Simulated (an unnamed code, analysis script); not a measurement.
# GdNi: anisotropy, cost against accuracy

Which way do the moments of GdNi point, and how firm is the answer?

Calculated with the unnamed code; PBEsol with U = 6 eV on Gd f (ortho-atomic projectors), PAW set soft_1 (files made for PBE).

This account leaves out most program logs.

## (1) Set-up

It takes space group Cmcm (No. 63, orthorhombic). The conventional cell has a = 3.778 Å, b = 10.365 Å, c = 4.221 Å, α = 90.00°, β = 90.00°, γ = 90.00°. Gd has 7 Ni at 2.90 to 2.99 Å nearest. Ni has 2 Ni at 2.58 Å and 7 Gd at 2.90 to 2.99 Å nearest. Farther neighbours are not listed.

The cell of this run holds 4 atoms, 4 of them with a starting moment; values «a cell» refer to the cell of the run in question.

## (2) Collinear start 1: ferro ++++

The order that a run ends on hangs on its start, so several orders are typed, some in doubled cells, and the lowest is carried on. The program's own search can turn an unstable start over.

Contents of input.yaml:

```yaml
crystal:
  lattice:
    - [1.889, -5.1825, 0.0]
    - [1.889, 5.1825, 0.0]
    - [0.0, 0.0, 4.221]
  atoms:
    - { symbol: Gd, position: [0.86, 0.14, 0.25], spin: 7.0 }
    - { symbol: Gd, position: [0.14, 0.86, 0.75], spin: 7.0 }
    - { symbol: Ni, position: [0.572, 0.428, 0.25], spin: 1.0 }
    - { symbol: Ni, position: [0.428, 0.572, 0.75], spin: 1.0 }
magnetization:
  spin_polarized: true
kpoints:
  mp_grid: { grid: [8, 8, 6] }
hamiltonian:
  xc: pbesol
  hubbard:
    projectors: ortho-atomic
    sites: [{ species: Gd, l: f, u_eff: 6.0 }]
  pseudopotentials: { kind: paw, paw: { folder: soft_1 }, xc_functional: pbe }
scf:
  occupations: { method: fermi_dirac, width: 0.05 }
  max_iter: 120
  convergence: { dr2_threshold: 1.0e-08 }
output:
  write_density: true
  write_potential: true
  elf: true
  volumetric_format: npy
```

Run with:

```bash
$ dft run input.yaml --threads 2 --pin off --max-ram 5632MiB --backend cpu --events-out ev --progress --plain --runs-dir out
```

Elapsed: 81 s, on 2 threads of Arm Neoverse V2, shared host; peak memory 0.83 GiB.

It ends ferromagnetic on the main sites, with smaller opposed moments on others, with 7.13 μB on the largest site.

## (3) Collinear start 2: antiferro +-+-

The density is converged from the given moments; the state reached depends on that start.

input.yaml, the sections that differ from step 2:

```yaml
crystal:
  lattice:
    - [1.889, -5.1825, 0.0]
    - [1.889, 5.1825, 0.0]
    - [0.0, 0.0, 4.221]
  atoms:
    - { symbol: Gd, position: [0.86, 0.14, 0.25], spin: 7.0 }
    - { symbol: Gd, position: [0.14, 0.86, 0.75], spin: -7.0 }
    - { symbol: Ni, position: [0.572, 0.428, 0.25], spin: 1.0 }
    - { symbol: Ni, position: [0.428, 0.572, 0.75], spin: -1.0 }
# magnetization, kpoints, hamiltonian, scf: as in step 2
# output: removed
```

It took 2 min on 2 threads; peak memory 0.9 GiB.

It ends antiferromagnetic, with 7.07 μB on the largest site.

## (4) Collinear start 3: antiferro q=(0,0,1/2) +-+-+--+

A self-consistent run from these starting moments shows which magnetic state they lead to.

input.yaml, the sections that differ from step 3:

```yaml
crystal:
  lattice:
    - [1.889, -5.1825, 0.0]
    - [1.889, 5.1825, 0.0]
    - [0.0, 0.0, 8.442]
  atoms:
    - { symbol: Gd, position: [0.86, 0.14, 0.125], spin: 7.0 }
    - { symbol: Gd, position: [0.86, 0.14, 0.625], spin: -7.0 }
    - { symbol: Gd, position: [0.14, 0.86, 0.375], spin: 7.0 }
    - { symbol: Gd, position: [0.14, 0.86, 0.875], spin: -7.0 }
    - { symbol: Ni, position: [0.572, 0.428, 0.125], spin: 1.0 }
    - { symbol: Ni, position: [0.572, 0.428, 0.625], spin: -1.0 }
    - { symbol: Ni, position: [0.428, 0.572, 0.375], spin: -1.0 }
    - { symbol: Ni, position: [0.428, 0.572, 0.875], spin: 1.0 }
kpoints:
  mp_grid: { grid: [8, 8, 3] }
# magnetization, hamiltonian, scf: as in step 3
```

Elapsed: 8.9 min, on 2 threads; peak memory 2 GiB; 18 min of CPU time.

It ends antiferromagnetic, with 7.08 μB on the largest site.

## (5) Collinear start 4: antiferro q=(0,1/2,1/2) +-+--+-+

This run holds the same structure in another cell (b 5.516 → 11.032 Å, c 8.442 → 6.946 Å, α 90.0 → 37.4°, β 90.0 → 127.4°).

input.yaml, the sections that differ from step 4:

```yaml
crystal:
  lattice:
    - [1.889, -5.1825, 0.0]
    - [3.778, 10.365, 0.0]
    - [1.889, 5.1825, 4.221]
  atoms:
    - { symbol: Gd, position: [0.86, 0.945, 0.25], spin: 7.0 }
    - { symbol: Gd, position: [0.86, 0.445, 0.25], spin: -7.0 }
    - { symbol: Gd, position: [0.14, 0.055, 0.75], spin: 7.0 }
    - { symbol: Gd, position: [0.14, 0.555, 0.75], spin: -7.0 }
    - { symbol: Ni, position: [0.572, 0.089, 0.25], spin: -1.0 }
    - { symbol: Ni, position: [0.572, 0.589, 0.25], spin: 1.0 }
    - { symbol: Ni, position: [0.428, 0.911, 0.75], spin: -1.0 }
    - { symbol: Ni, position: [0.428, 0.411, 0.75], spin: 1.0 }
kpoints:
  mp_grid: { grid: [8, 5, 6] }
# magnetization, hamiltonian, scf: as in step 4
```

Wall time 13 min (2 threads); peak memory 3.3 GiB; 26 min of CPU time.

It ends antiferromagnetic, with 7.09 μB on the largest site.

## (6) The collinear states

```csv
typed order,atoms,final state,energy (meV/atom),largest moment (μB)
ferro ++++,4,"ferromagnetic, small opposed moments",0.00,7.13
antiferro +-+-,4,antiferromagnetic,9.32,7.07
"antiferro q=(0,0,1/2) +-+-+--+",8,antiferromagnetic,6.88,7.08
"antiferro q=(0,1/2,1/2) +-+--+-+",8,antiferromagnetic,7.23,7.09
```

The session goes on from the lowest state with moments found, typed ferro ++++.

Spin moment in the atom's sphere by atom:

```csv
atom,spin moment in the atom's sphere (μB)
Gd1,7.13
Gd2,7.13
Ni3,-0.13
Ni4,-0.13
```

Tables count atoms from 1; parts of the log count from 0.

## (7) Mesh refined

Levels at the Fermi energy are partly filled, so moments and energy differences can hang on the k-mesh, and the state is solved again on a denser one.

input.yaml, the sections that differ from step 5:

```yaml
crystal:
  lattice:
    - [1.889, -5.1825, 0.0]
    - [1.889, 5.1825, 0.0]
    - [0.0, 0.0, 4.221]
  atoms:
    - { symbol: Gd, position: [0.86, 0.14, 0.25], spin: 7.13 }
    - { symbol: Gd, position: [0.14, 0.86, 0.75], spin: 7.13 }
    - { symbol: Ni, position: [0.572, 0.428, 0.25] }
    - { symbol: Ni, position: [0.428, 0.572, 0.75] }
kpoints:
  mp_grid: { grid: [11, 11, 9] }
basis:
  ecutwfc: 420.0
checkpoint:
  read: start
  write: ck
  compress: false
  write_wavefunctions: false
  write_every: 100000
# magnetization, hamiltonian, scf: as in step 5
```

Run with:

```bash
$ dft run input.yaml --threads 4 --pin off --max-ram 11264MiB --backend cpu --events-out ev --progress --plain --runs-dir out
```

The job ended after 24 s (4 threads; peak memory 1.4 GiB).

Spin moment in the atom's sphere by atom:

```csv
atom,spin moment in the atom's sphere (μB)
Gd1,7.13
Gd2,7.13
Ni3,-0.12
Ni4,-0.12
```

The run ends ferromagnetic on the main sites, with smaller opposed moments on others, with a net moment of 14.7 μB a cell.

The folder named start holds the saved collinear state.

## (8) Moments along [001], mesh 8×8×7

Spin–orbit coupling ties the moments to the lattice. One self-consistent run is made for each direction, alike in all else, and the energies are subtracted.

Contents of input.yaml:

```yaml
crystal:
  lattice:
    - [1.889, -5.1825, 0.0]
    - [1.889, 5.1825, 0.0]
    - [0.0, 0.0, 4.221]
  atoms:
    - { symbol: Gd, position: [0.86, 0.14, 0.25], spin: 7.13, spin_axis: [0.0, 0.0, 1.0] }
    - { symbol: Gd, position: [0.14, 0.86, 0.75], spin: 7.13, spin_axis: [0.0, 0.0, 1.0] }
    - { symbol: Ni, position: [0.572, 0.428, 0.25] }
    - { symbol: Ni, position: [0.428, 0.572, 0.75] }
kpoints:
  mp_grid: { grid: [8, 8, 7] }
hamiltonian:
  xc: pbesol
  hubbard:
    projectors: ortho-atomic
    sites: [{ species: Gd, l: f, u_eff: 6.0 }]
  pseudopotentials: { kind: paw_fr, paw: { folder: soft_1 }, xc_functional: pbe }
scf:
  occupations: { method: fermi_dirac, width: 0.05 }
  max_iter: 120
  convergence: { dr2_threshold: 1.0e-08 }
basis:
  ecutwfc: 420.0
magnetization:
  noncollinear: true
  spin_orbit: true
output:
  hubbard: { sites: [{ species: Gd, l: f }, { species: Ni, l: d }] }
```

Run with:

```bash
$ dft run input.yaml --threads 2 --pin off --max-ram 5632MiB --backend cpu --events-out ev --progress --plain --runs-dir out
```

It took 6.8 min on 2 threads; peak memory 1.9 GiB.

It ends ferromagnetic, with 7.07 μB on the largest site. The orbital moment of Gd no. 1 has a size of 0.025 μB.

Orbital moment of the d or f shell by atom:

```csv
atom,x (μB),y (μB),z (μB),size
Gd1,0.0000,0.0000,0.0252,0.0252
Gd2,0.0000,0.0000,0.0252,0.0252
Ni3,0.0000,0.0000,-0.0184,0.0184
Ni4,0.0000,0.0000,-0.0184,0.0184
```

## (9) Moments along [100], mesh 8×8×7

Changes to input.yaml since step 8:

```diff
@@ -6,4 +6,4 @@
   atoms:
-    - { symbol: Gd, position: [0.86, 0.14, 0.25], spin: 7.13, spin_axis: [0.0, 0.0, 1.0] }
-    - { symbol: Gd, position: [0.14, 0.86, 0.75], spin: 7.13, spin_axis: [0.0, 0.0, 1.0] }
+    - { symbol: Gd, position: [0.86, 0.14, 0.25], spin: 7.13, spin_axis: [1.0, 0.0, 0.0] }
+    - { symbol: Gd, position: [0.14, 0.86, 0.75], spin: 7.13, spin_axis: [1.0, 0.0, 0.0] }
     - { symbol: Ni, position: [0.572, 0.428, 0.25] }
```

Wall time 6.9 min (2 threads); peak memory 1.9 GiB.

It ends ferromagnetic, with 7.07 μB on the largest site, 0.0280 meV from the first direction. The orbital moment of Gd no. 1 has a size of 0.025 μB.

## (10) Moments along [010], mesh 8×8×7

Changes to input.yaml since step 9:

```diff
@@ -6,4 +6,4 @@
   atoms:
-    - { symbol: Gd, position: [0.86, 0.14, 0.25], spin: 7.13, spin_axis: [1.0, 0.0, 0.0] }
-    - { symbol: Gd, position: [0.14, 0.86, 0.75], spin: 7.13, spin_axis: [1.0, 0.0, 0.0] }
+    - { symbol: Gd, position: [0.86, 0.14, 0.25], spin: 7.13, spin_axis: [0.0, 1.0, 0.0] }
+    - { symbol: Gd, position: [0.14, 0.86, 0.75], spin: 7.13, spin_axis: [0.0, 1.0, 0.0] }
     - { symbol: Ni, position: [0.572, 0.428, 0.25] }
```

The job ended after 6.8 min (2 threads; peak memory 1.9 GiB; 14 min of CPU time).

It ends ferromagnetic, with 7.07 μB on the largest site, -0.190 meV from the first direction. The orbital moment of Gd no. 1 has a size of 0.025 μB.

## (11) Moments along [001], mesh 11×11×9

The anisotropy is a small difference of large sums over k, so the mesh is changed to 11×11×9.

input.yaml, the sections that differ from step 10:

```yaml
crystal:
  lattice:
    - [1.889, -5.1825, 0.0]
    - [1.889, 5.1825, 0.0]
    - [0.0, 0.0, 4.221]
  atoms:
    - { symbol: Gd, position: [0.86, 0.14, 0.25], spin: 7.13, spin_axis: [0.0, 0.0, 1.0] }
    - { symbol: Gd, position: [0.14, 0.86, 0.75], spin: 7.13, spin_axis: [0.0, 0.0, 1.0] }
    - { symbol: Ni, position: [0.572, 0.428, 0.25] }
    - { symbol: Ni, position: [0.428, 0.572, 0.75] }
kpoints:
  mp_grid: { grid: [11, 11, 9] }
# hamiltonian, scf, basis, magnetization, output: as in step 10
```

It took 14 min on 2 threads; peak memory 3.4 GiB.

It ends ferromagnetic, with 7.07 μB on the largest site. The orbital moment of Gd no. 1 has a size of 0.025 μB.

## (12) Force theorem on 11×11×9

The force theorem adds spin–orbit coupling to the states of one collinear run, with charge and longitudinal magnetisation frozen, and gives all directions at once.

Contents of input.yaml:

```yaml
crystal:
  lattice:
    - [1.889, -5.1825, 0.0]
    - [1.889, 5.1825, 0.0]
    - [0.0, 0.0, 4.221]
  atoms:
    - { symbol: Gd, position: [0.86, 0.14, 0.25], spin: 7.13 }
    - { symbol: Gd, position: [0.14, 0.86, 0.75], spin: 7.13 }
    - { symbol: Ni, position: [0.572, 0.428, 0.25] }
    - { symbol: Ni, position: [0.428, 0.572, 0.75] }
magnetization:
  spin_polarized: true
kpoints:
  mp_grid: { grid: [11, 11, 9] }
hamiltonian:
  xc: pbesol
  hubbard:
    projectors: ortho-atomic
    sites: [{ species: Gd, l: f, u_eff: 6.0 }]
  pseudopotentials: { kind: paw, paw: { folder: soft_1 }, xc_functional: pbe }
scf:
  occupations: { method: fermi_dirac, width: 0.05 }
  max_iter: 120
  convergence: { dr2_threshold: 1.0e-08 }
basis:
  ecutwfc: 420.0
output:
  eigenstates:
    nscf_kmesh: { grid: [11, 11, 9] }
    top_band: c65
    magnetocrystalline_anisotropy: { directions: [[0.0, 0.0, 1.0], [1.0, 0.0, 0.0], [0.0, 1.0, 0.0]] }
checkpoint:
  read: start
```

The job ended after 3.9 min (2 threads; peak memory 2 GiB; 7.8 min of CPU time).

magnetocrystalline_anisotropy.tsv:

```text
# direction_x	direction_y	direction_z	energy_mev	energy_tetrahedra_mev	beyond_first_order_mev	atom_0_mev	atom_1_mev	atom_2_mev	atom_3_mev	spread_mev	spread_tetrahedra_mev	orbital_0_along_direction_mub	orbital_1_along_direction_mub	orbital_2_along_direction_mub	orbital_3_along_direction_mub
# format = dft-magnetocrystalline-anisotropy/3
# nscf_kmesh_grid = 11 11 9
# nscf_kmesh_shift = 0 0 0
# n_bands = 101
# occupation_method = fermi_dirac
# smearing_width_ev = 0.05
# xc_rung = gga
# a1_ang = 1.889 -5.1825 0
# a2_ang = 1.889 5.1825 0
# a3_ang = 0 0 4.221
# atom = 0 Gd 0.86 0.14 0.25
# atom = 1 Gd 0.14 0.86 0.75
# atom = 2 Ni 0.572 0.428 0.25
# atom = 3 Ni 0.428 0.572 0.75
# kernel_functional = own
# kernel_scale = 1.01348
# goldstone_residual = 0.00960901
# bands_end_over_fermi_ev = 34.6663
# easy_direction_run = 2
# easy_direction_tetrahedra = 2
0	0	1	0	0	0.346623	0	0	0	0	0	0	0.00223405	0.00223405	-0.0178312	-0.0178312
1	0	0	-0.185686	-0.157908	0.357635	-0.0548444	-0.0548444	-0.0196025	-0.0196025	0.344129	0.86546	0.00216891	0.00216891	-0.018315	-0.018315
0	1	0	-0.265076	-0.307309	0.362262	-0.107788	-0.107788	-0.00691925	-0.00691925	0.34623	0.700307	0.00418084	0.00418084	-0.0139859	-0.0139859
```

The spin–orbit runs not shown (2) differ from those above in the direction alone.

## (13) Levels side by side

Directions (Cartesian, up to a sign that does not matter): [001] = (0, 0, 1); [100] = (1, 0, 0); [010] = (0, 1, 0).

Energies by direction:

```csv
method,basis,mesh,smearing (eV),E [001] (meV/cell),E [100] (meV/cell),E [010] (meV/cell),cost of the runs that converged (core minutes)
self-consistent,PAW set soft_1,8x8x7,0.05,0,0.028,-0.1904,40.86
self-consistent,PAW set soft_1,11x11x9,0.05,0,-0.1688,-0.2698,85.26
force theorem,PAW set soft_1,11x11x9,0.05,0,-0.1857,-0.2651,7.756
```

Atoms are numbered from 1 in the order of the input (the log counts from 0); those that repeat these sizes, with either sign, are left out. Spin and orbital moments of the d and f shells:

```csv
method,basis,mesh,direction,atom,shell spin along it (μB),orbital moment along it (μB)
self-consistent,PAW set soft_1,8x8x7,[001],Gd no. 1,6.921,0.0252
self-consistent,PAW set soft_1,8x8x7,[001],Ni no. 3,-0.1435,-0.0184
self-consistent,PAW set soft_1,8x8x7,[100],Gd no. 1,6.921,0.0252
self-consistent,PAW set soft_1,8x8x7,[100],Ni no. 3,-0.1434,-0.0179
self-consistent,PAW set soft_1,8x8x7,[010],Gd no. 1,6.921,0.0253
self-consistent,PAW set soft_1,8x8x7,[010],Ni no. 3,-0.1431,-0.0166
self-consistent,PAW set soft_1,11x11x9,[001],Gd no. 1,6.921,0.0252
self-consistent,PAW set soft_1,11x11x9,[001],Ni no. 3,-0.132,-0.0177
self-consistent,PAW set soft_1,11x11x9,[100],Gd no. 1,6.921,0.0252
self-consistent,PAW set soft_1,11x11x9,[100],Ni no. 3,-0.1316,-0.018
self-consistent,PAW set soft_1,11x11x9,[010],Gd no. 1,6.921,0.0253
self-consistent,PAW set soft_1,11x11x9,[010],Ni no. 3,-0.1313,-0.0147
```

## (14) Summary of results

```json
{
  "easy direction among those tried, spin–orbit part": "[010]",
  "hardest less easiest direction, mesh 11x11x9": "0.270 meV a cell of 4 atoms",
  "orbital moment of Gd no. 1 along its axis, moments [010]": "0.0253 μB"
}
```

What this shows: The easy direction among those tried is [010], by 0.270 meV a cell against the hardest one tried, on the mesh 11x11x9. All levels agree on the spin–orbit part's easy direction. E([100]) − E([001]) runs from -0.186 to 0.028 meV over the levels, while their cost spans 7.8 to 85 core minutes. On the mesh 11x11x9 the force theorem gives 0.265 meV for E([001]) − E([010]) where self-consistent runs give 0.270, at 0.091 times their cost. The size of the anisotropy is not settled between the levels. These are free energies at a smearing of 0.05 eV; extrapolated to zero smearing, E([001]) − E([010]) on the finest mesh is 0.304 meV in place of 0.270. The program marks its force-theorem result as in doubt. On Gd no. 1 the orbital moment's part along the typed axis, for moments [010], is parallel to the spin, 0.37 % of it. Under a U each direction can settle in its own orbital filling, and a small difference of fillings would enter these energies unseen. Only a few collinear orders of small cells were compared at the start, and the real order can be another. Magnetic dipole terms are not in these energies. Point dipoles of the size of the site spins, for a spherical sample, add 0.014 meV for «[100]» and -0.0081 meV for «[010]» against «[001]», which leaves the lowest direction as it is. Energies are free energies at a smearing of 0.05 eV, and with partly filled levels differences shift, at times strongly, as the smearing goes to zero.

[Logs and program files are shortened in this print: banners, set-up blocks, solver, clock and traceback lines can be left out without a mark of their own.]

[Logs are printed without paths, hosts, clocks, repeated set-up lines and the standing remarks that a program may print on its own settings, such as how far it seeks lower states.]

[Hosts, paths, dates, database ids (printed as entryN), source tags and the programs' standing remarks are cut or masked in the printed files.]
